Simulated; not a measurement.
HAlF, SMILES `[F][AlH-]` (lower singlet) (charge -1, multiplicity 1). This singlet lies 1.08 eV below the relaxed triplet at the level composite: frozen-core CCSD(T) with HF/aug-cc-pVQZ and the correlation energy extrapolated as X^-3 from aug-cc-pVTZ and aug-cc-pVQZ, plus CCSDT(Q) minus CCSD(T) in aug-cc-pVDZ // PBE0-D3(BJ)/def2-TZVPD.

Calculation: frozen-core CCSD(T)/aug-cc-pV5Z // PBE0-D3(BJ)/def2-TZVPD run with an electronic-structure code.

Input for the program:
```yaml
crystal:
  periodic: [false, false, false]
  atoms:
    - { symbol: F, position_ang: [1.322278, -0.309819, 0.0] }
    - { symbol: Al, position_ang: [-0.044803, 0.754902, 0.0] }
    - { symbol: H, position_ang: [-1.277475, -0.445082, 0.0] }
basis:
  gaussian: { orbitals: aug-cc-pV5Z }
correlation:
  method: ccsd_t
total_charge: -1
```

Output:

```
Functional definition: HF
2153 factors; integrals over basis functions are off by at most 4.7e-4 eV
mean field evaluation 1: about -9306.3573 eV, gradient 2.5e1 eV
mean field evaluation 2: about -9306.3574 eV, gradient 2.5e1 eV
mean field evaluation 4: about -9307.6053 eV, gradient 1.7e0 eV
mean field evaluation 8: about -9307.6361 eV, gradient 1.9e-3 eV
mean field evaluation 16: about -9307.6053 eV, gradient 1.7e0 eV
mean field -9307.63612852 eV, -342.0493187808 hartree, gradient 2.7e-6 eV, S^2 0.000000; 0 other end points of the search recorded, 0 dependent functions left out; unrestricted orbitals would lower it
6 core orbitals not correlated
reference -9307.63612852 eV, -342.0493187808 hartree; 6, 6 occupied and 326, 326 virtual orbitals, 2153 factors
second order -10.60039768 eV of doubles, -0.00000000 eV of singles
cycle   1  -10.46183454 eV  change    1.4e-1 eV  update   8.7e-2
cycle   2  -10.74920500 eV  change   -2.9e-1 eV  update   3.5e-2
cycle   3  -10.84276852 eV  change   -9.4e-2 eV  update   2.0e-2
cycle   4  -10.82473653 eV  change    1.8e-2 eV  update   6.4e-3
cycle   5  -10.82184101 eV  change    2.9e-3 eV  update   3.1e-3
cycle   6  -10.82458062 eV  change   -2.7e-3 eV  update   1.4e-3
cycle   7  -10.82434387 eV  change    2.4e-4 eV  update   6.0e-4
cycle   8  -10.82390090 eV  change    4.4e-4 eV  update   2.7e-4
cycle   9  -10.82390627 eV  change   -5.4e-6 eV  update   1.2e-4
cycle  10  -10.82401987 eV  change   -1.1e-4 eV  update   4.6e-5
cycle  11  -10.82395900 eV  change    6.1e-5 eV  update   2.3e-5
cycle  12  -10.82396409 eV  change   -5.1e-6 eV  update   1.0e-5
perturbative correction -0.36519990 eV, -0.0134208486 hartree
Total energy: -9318.82529251 eV, -342.4605129731 hartree
```
